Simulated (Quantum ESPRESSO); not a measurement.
Quantum ESPRESSO run on MoSi2 (I4mm, 3 atoms in the cell): relaxation of the atoms.

Level of theory: PBE, GBRV 1.5 ultrasoft (PBE) pseudopotentials (plane waves; Quantum ESPRESSO 7.5).

Input:

```fortran
&CONTROL
  calculation = 'relax',
  prefix = 'scf',
  outdir = './out',
  pseudo_dir = './',
  forc_conv_thr = 7.8e-03,
/
&SYSTEM
  ibrav = 0,
  nat = 3,
  ntyp = 2,
  ecutwfc = 40,
  ecutrho = 320,
  occupations = 'smearing',
  smearing = 'gaussian',
  degauss = 0.0073499,
/
&ELECTRONS
  conv_thr = 1.0d-10,
  mixing_beta = 0.7,
/
&IONS
/
ATOMIC_SPECIES
Si    28.0850  si_pbe_v1.uspp.F.UPF
Mo    95.9500  mo_pbe_v1.uspp.F.UPF
CELL_PARAMETERS {angstrom}
  -1.59697500     1.59697500     3.90537500
   1.59697500    -1.59697500     3.90537500
   1.59697500     1.59697500    -3.90537500
ATOMIC_POSITIONS {crystal}
Si    0.68420400    0.68420400    0.00000000
Si    0.33500000    0.33500000    0.00000000
Mo    0.00000000    0.00000000    0.00000000
K_POINTS {automatic}
7 7 7  0 0 0
```

Output, abridged:

```
     Self-consistent Calculation

     iteration #  1     ecut=    40.00 Ry     beta= 0.70

     Threshold (ethr) on eigenvalues was too large:
     Diagonalizing with lowered threshold

     total energy              =    -158.61376189 Ry
     estimated scf accuracy    <       0.05883038 Ry

     iteration #  2     ecut=    40.00 Ry     beta= 0.70

     total energy              =    -158.60897133 Ry
     estimated scf accuracy    <       0.07921104 Ry

     iteration #  3     ecut=    40.00 Ry     beta= 0.70

     total energy              =    -158.62806899 Ry
     estimated scf accuracy    <       0.00836017 Ry

   [... 5 blocks of this kind left out ...]

     iteration #  9     ecut=    40.00 Ry     beta= 0.70

     total energy              =    -158.62943615 Ry
     estimated scf accuracy    <          1.9E-09 Ry

     iteration # 10     ecut=    40.00 Ry     beta= 0.70
     End of self-consistent calculation

     the Fermi energy is    16.1663 ev

!    total energy              =    -158.62943615 Ry
     estimated scf accuracy    <          8.2E-11 Ry
     smearing contrib. (-TS)   =      -0.00015345 Ry
     internal energy E=F+TS    =    -158.62928271 Ry

     convergence has been achieved in  10 iterations

     Forces acting on atoms (cartesian axes, Ry/au):

     atom    1 type  1   force =     0.00000000    0.00000000   -0.07769471
     atom    2 type  1   force =     0.00000000   -0.00000000    0.03393684
     atom    3 type  2   force =     0.00000000   -0.00000000    0.04375787

     Total force =     0.095409     Total SCF correction =     0.000006

     BFGS Geometry Optimization
     Energy error            =      9.1E-03 Ry
     Gradient error          =      7.8E-02 Ry/Bohr

   [... lines left out ...]
     the Fermi energy is    16.2560 ev
!    total energy              =    -158.64027540 Ry
     Total force =     0.000494     Total SCF correction =     0.000003
     bfgs converged in   5 scf cycles and   4 bfgs steps
   [... lines left out ...]

     End of BFGS Geometry Optimization

     Final energy             =    -158.6402754033 Ry

     File ./out/scf.bfgs deleted, as requested
Begin final coordinates

ATOMIC_POSITIONS (crystal)
Si               0.6716141483        0.6716141483        0.0000000000
Si               0.3411294153        0.3411294153       -0.0000000000
Mo               0.0064604364        0.0064604364        0.0000000000
End final coordinates

   JOB DONE.
```

The run converged. 

Summary of the result:
```
Item                                         Result
------------------------------------  -------------
Free energy E − TS                    -2158.4109 eV
Fermi level (on the code's own zero)       16.26 eV
Largest force (vector length)            0.009 eV/Å
Relaxation steps                                  4
```

The starting cell has typed, rounded lattice constants, without a prior relaxation at this level. Its lattice was rescaled by up to half a per cent. For this run, on top of that: one atom moved by 0.15 angstrom. Spin polarisation is off. The relaxation keeps the symmetry of its start, so its end need not be a minimum.

Cost on one core of a shared machine: roughly 80 s.
